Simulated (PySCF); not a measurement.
Al(H)3(NMe2Et) (C4H14AlN), SMILES CC[N](C)(C)->[AlH3] (connectivity only; charge and spin as stated), neutral, multiplicity 1.

Geometry optimised at B3LYP-D3(BJ)/def2-SVP. The isomer is the one that the SMILES or the coordinates give; other isomers of the formula were not compared. The values are those of a single conformer.

The numbers are results of B3LYP-D3(BJ)/def2-SVP in PySCF, not measurements.

Frequencies are harmonic and unscaled.

```json
[
 {"mode": "1", "ν (cm⁻¹)": "72", "IR (km/mol)": "0.7", "moving atoms (share of kinetic energy)": "H 59 %, C 32 %, Al 8 %"},
 {"mode": "2", "ν (cm⁻¹)": "146", "IR (km/mol)": "0.4", "moving atoms (share of kinetic energy)": "H 85 %, C 12 %"},
 {"mode": "3", "ν (cm⁻¹)": "193", "IR (km/mol)": "2.5", "moving atoms (share of kinetic energy)": "H 42 %, C 36 %, Al 19 %"},
 {"mode": "4", "ν (cm⁻¹)": "215", "IR (km/mol)": "1.4", "moving atoms (share of kinetic energy)": "H 56 %, C 25 %, Al 14 %"},
 {"mode": "5", "ν (cm⁻¹)": "231", "IR (km/mol)": "0.5", "moving atoms (share of kinetic energy)": "H 78 %, C 16 %"},
 {"mode": "6", "ν (cm⁻¹)": "271", "IR (km/mol)": "0.2", "moving atoms (share of kinetic energy)": "H 80 %, C 14 %"},
 {"mode": "7", "ν (cm⁻¹)": "285", "IR (km/mol)": "0.9", "moving atoms (share of kinetic energy)": "H 44 %, Al 29 %, C 27 %"},
 {"mode": "8", "ν (cm⁻¹)": "292", "IR (km/mol)": "1.9", "moving atoms (share of kinetic energy)": "H 61 %, Al 21 %, C 18 %"},
 {"mode": "9", "ν (cm⁻¹)": "314", "IR (km/mol)": "1.1", "moving atoms (share of kinetic energy)": "C 51 %, H 38 %, N 8 %"},
 {"mode": "10", "ν (cm⁻¹)": "420", "IR (km/mol)": "0.9", "moving atoms (share of kinetic energy)": "C 53 %, H 42 %"},
 {"mode": "11", "ν (cm⁻¹)": "460", "IR (km/mol)": "8.1", "moving atoms (share of kinetic energy)": "H 48 %, C 36 %, N 14 %"},
 {"mode": "12", "ν (cm⁻¹)": "505", "IR (km/mol)": "25.8", "moving atoms (share of kinetic energy)": "H 38 %, N 32 %, C 24 %"},
 {"mode": "13", "ν (cm⁻¹)": "543", "IR (km/mol)": "21.5", "moving atoms (share of kinetic energy)": "H 83 %"},
 {"mode": "14", "ν (cm⁻¹)": "556", "IR (km/mol)": "22.2", "moving atoms (share of kinetic energy)": "H 78 %, C 13 %"},
 {"mode": "15", "ν (cm⁻¹)": "769", "IR (km/mol)": "479.6", "moving atoms (share of kinetic energy)": "H 74 %, C 17 %"},
 {"mode": "16", "ν (cm⁻¹)": "777", "IR (km/mol)": "185.9", "moving atoms (share of kinetic energy)": "H 95 %"},
 {"mode": "17", "ν (cm⁻¹)": "797", "IR (km/mol)": "140.2", "moving atoms (share of kinetic energy)": "H 85 %, C 9 %"},
 {"mode": "18", "ν (cm⁻¹)": "809", "IR (km/mol)": "126.5", "moving atoms (share of kinetic energy)": "H 81 %, C 14 %"},
 {"mode": "19", "ν (cm⁻¹)": "827", "IR (km/mol)": "30.5", "moving atoms (share of kinetic energy)": "H 69 %, C 18 %, N 12 %"},
 {"mode": "20", "ν (cm⁻¹)": "957", "IR (km/mol)": "17.2", "moving atoms (share of kinetic energy)": "C 40 %, H 38 %, N 23 %"},
 {"mode": "21", "ν (cm⁻¹)": "1034", "IR (km/mol)": "27.6", "moving atoms (share of kinetic energy)": "H 46 %, C 35 %, N 19 %"},
 {"mode": "22", "ν (cm⁻¹)": "1064", "IR (km/mol)": "23.0", "moving atoms (share of kinetic energy)": "H 55 %, C 39 %"},
 {"mode": "23", "ν (cm⁻¹)": "1083", "IR (km/mol)": "0.2", "moving atoms (share of kinetic energy)": "H 51 %, C 47 %"},
 {"mode": "24", "ν (cm⁻¹)": "1117", "IR (km/mol)": "5.9", "moving atoms (share of kinetic energy)": "H 72 %, C 24 %"},
 {"mode": "25", "ν (cm⁻¹)": "1124", "IR (km/mol)": "5.8", "moving atoms (share of kinetic energy)": "H 64 %, C 34 %"},
 {"mode": "26", "ν (cm⁻¹)": "1222", "IR (km/mol)": "17.4", "moving atoms (share of kinetic energy)": "H 40 %, N 31 %, C 28 %"},
 {"mode": "27", "ν (cm⁻¹)": "1232", "IR (km/mol)": "6.4", "moving atoms (share of kinetic energy)": "H 53 %, C 30 %, N 18 %"},
 {"mode": "28", "ν (cm⁻¹)": "1267", "IR (km/mol)": "9.3", "moving atoms (share of kinetic energy)": "H 43 %, N 32 %, C 25 %"},
 {"mode": "29", "ν (cm⁻¹)": "1340", "IR (km/mol)": "6.3", "moving atoms (share of kinetic energy)": "H 84 %, N 9 %"},
 {"mode": "30", "ν (cm⁻¹)": "1389", "IR (km/mol)": "0.1", "moving atoms (share of kinetic energy)": "H 80 %, C 18 %"},
 {"mode": "31", "ν (cm⁻¹)": "1417", "IR (km/mol)": "13.6", "moving atoms (share of kinetic energy)": "H 77 %, C 22 %"},
 {"mode": "32", "ν (cm⁻¹)": "1427", "IR (km/mol)": "6.2", "moving atoms (share of kinetic energy)": "H 84 %, C 14 %"},
 {"mode": "33", "ν (cm⁻¹)": "1453", "IR (km/mol)": "5.7", "moving atoms (share of kinetic energy)": "H 84 %, C 16 %"},
 {"mode": "34", "ν (cm⁻¹)": "1459", "IR (km/mol)": "3.0", "moving atoms (share of kinetic energy)": "H 94 %"},
 {"mode": "35", "ν (cm⁻¹)": "1461", "IR (km/mol)": "3.4", "moving atoms (share of kinetic energy)": "H 97 %"},
 {"mode": "36", "ν (cm⁻¹)": "1472", "IR (km/mol)": "4.5", "moving atoms (share of kinetic energy)": "H 95 %"},
 {"mode": "37", "ν (cm⁻¹)": "1472", "IR (km/mol)": "13.2", "moving atoms (share of kinetic energy)": "H 97 %"},
 {"mode": "38", "ν (cm⁻¹)": "1479", "IR (km/mol)": "18.3", "moving atoms (share of kinetic energy)": "H 96 %"},
 {"mode": "39", "ν (cm⁻¹)": "1488", "IR (km/mol)": "1.8", "moving atoms (share of kinetic energy)": "H 92 %"},
 {"mode": "40", "ν (cm⁻¹)": "1492", "IR (km/mol)": "33.8", "moving atoms (share of kinetic energy)": "H 95 %"},
 {"mode": "41", "ν (cm⁻¹)": "1844", "IR (km/mol)": "296.0", "moving atoms (share of kinetic energy)": "H 95 %"},
 {"mode": "42", "ν (cm⁻¹)": "1848", "IR (km/mol)": "273.8", "moving atoms (share of kinetic energy)": "H 96 %"},
 {"mode": "43", "ν (cm⁻¹)": "1869", "IR (km/mol)": "68.9", "moving atoms (share of kinetic energy)": "H 99 %"},
 {"mode": "44", "ν (cm⁻¹)": "3001", "IR (km/mol)": "29.5", "moving atoms (share of kinetic energy)": "H 94 %"},
 {"mode": "45", "ν (cm⁻¹)": "3016", "IR (km/mol)": "14.6", "moving atoms (share of kinetic energy)": "H 96 %"},
 {"mode": "46", "ν (cm⁻¹)": "3021", "IR (km/mol)": "60.3", "moving atoms (share of kinetic energy)": "H 96 %"},
 {"mode": "47", "ν (cm⁻¹)": "3049", "IR (km/mol)": "10.6", "moving atoms (share of kinetic energy)": "H 97 %"},
 {"mode": "48", "ν (cm⁻¹)": "3102", "IR (km/mol)": "2.5", "moving atoms (share of kinetic energy)": "H 91 %, C 9 %"},
 {"mode": "49", "ν (cm⁻¹)": "3123", "IR (km/mol)": "7.4", "moving atoms (share of kinetic energy)": "H 91 %, C 9 %"},
 {"mode": "50", "ν (cm⁻¹)": "3126", "IR (km/mol)": "9.1", "moving atoms (share of kinetic energy)": "H 91 %, C 9 %"},
 {"mode": "51", "ν (cm⁻¹)": "3130", "IR (km/mol)": "17.7", "moving atoms (share of kinetic energy)": "H 91 %, C 9 %"},
 {"mode": "52", "ν (cm⁻¹)": "3147", "IR (km/mol)": "7.6", "moving atoms (share of kinetic energy)": "H 90 %, C 10 %"},
 {"mode": "53", "ν (cm⁻¹)": "3164", "IR (km/mol)": "3.4", "moving atoms (share of kinetic energy)": "H 90 %, C 10 %"},
 {"mode": "54", "ν (cm⁻¹)": "3172", "IR (km/mol)": "3.8", "moving atoms (share of kinetic energy)": "H 90 %, C 10 %"}
]
```
